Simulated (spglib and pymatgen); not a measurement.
CeSi2Ni9 structure problem

A powder of CeSi₂Ni₉ is tetragonal.

Simulated powder pattern, Cu Kα, λ = 1.54184 Å (kinematic, ideal powder, no thermal factors, no anomalous dispersion; the 18 strongest lines at most, above 1 %, up to 2θ = 90°):

```
2θ (°)  I/Imax (%)
------  ----------
25.79           14
31.07           18
31.84           14
36.22           24
40.80           13
41.32           75
41.41          100
45.16           26
47.52           18
48.90           40
51.28           19
52.58          7.8
56.24          8.7
62.73           13
63.18           12
75.40           25
85.72          9.4
89.77           13
```

Index the lines and give the lattice centring and cell parameters.

Centring I, a = b = 9.771 Å, c = 6.154 Å, α = β = γ = 90.00°. Lines: 25.79° (220), 31.07° (301), 31.84° (112), 36.22° (321), 40.80° (411), 41.32° (420), 41.41° (312), 45.16° (103), 47.52° (402), 48.90° (501)+(431), 51.28° (422), 52.58° (521), 56.24° (323), 62.73° (541), 63.18° (532), 75.40° (552)+(712), 85.72° (534), 89.77° (840). The structure behind the pattern has space group I4₁/amd, origin choice 1 (No. 141); the lines alone need not fix it.

Coordinates from mp-1191823 of the Materials Project (computed, not measured). By spglib and pymatgen, symprec 0.01 Å.
